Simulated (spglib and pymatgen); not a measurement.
## KSc(WO₄)₂: one structure

```cif
data_K4O32Sc4W8
_chemical_formula_sum 'K4 Sc4 W8 O32'
_space_group_name_H-M_alt 'C2/c'
_space_group_IT_number 15
_space_group_name_Hall '-C 2yc'
_cell_length_a 11.02325
_cell_length_b 10.23883
_cell_length_c 7.36747
_cell_angle_alpha 90.000
_cell_angle_beta 130.986
_cell_angle_gamma 90.000
loop_
_atom_site_label
_atom_site_type_symbol
_atom_site_symmetry_multiplicity
_atom_site_Wyckoff_symbol
_atom_site_fract_x
_atom_site_fract_y
_atom_site_fract_z
_atom_site_occupancy
K1 K 4 e 0.00000 0.20783 0.75000 1
Sc1 Sc 4 e 0.00000 0.22104 0.25000 1
W1 W 8 f 0.19804 0.49518 0.20198 1
O1 O 8 f 0.31208 0.06788 0.06215 1
O2 O 8 f 0.18477 0.14599 0.60402 1
O3 O 8 f 0.00816 0.38395 0.44851 1
O4 O 8 f 0.14293 0.11036 0.20813 1
```

Task: Which lines does a powder of this crystal give with neutron radiation (λ = 1.5401 Å)?

Result: Simulated powder pattern, neutron, λ = 1.5401 Å (kinematic, ideal powder, no thermal factors, coherent scattering alone; the 30 strongest lines at most, above 1 %, up to 2θ = 90°):

```
2θ (°)  I/Imax (%)                hkl
------  ----------  -----------------
14.80           95           (-1 1 1)
27.60           89              (220)
28.23           29              (130)
29.85           38           (-2 2 2)
37.23           26           (-4 2 2)
37.63           31           (-3 1 3)
39.03           62           (-4 2 1)
41.33           47              (112)
41.92           38              (330)
42.98           27           (-2 4 2)
45.45          100           (-3 3 3)
48.27           26              (042)
48.66           83     (132)+(-4 4 2)
49.25           25           (-5 3 2)
49.43           26           (-4 0 4)
52.31           22           (-3 5 2)
52.44           22              (023)
53.26           34           (-6 2 3)
55.73           56              (350)
57.20           43           (-2 2 4)
57.90           22           (-6 2 4)
61.50           35           (-7 1 4)
67.46           47              (600)
73.05           34              (370)
74.70           37           (-2 2 5)
77.69           27           (-6 0 6)
78.00           27        (352)+(172)
79.13           37  (-2 8 2)+(-5 1 6)
82.96           37        (442)+(082)
85.79           31           (-9 3 3)
```

The structure is the DFT-relaxed one (GGA, GGA+U or r2SCAN) of Materials Project entry mp-1211497. (spglib and pymatgen; tolerance 0.01 Å.)
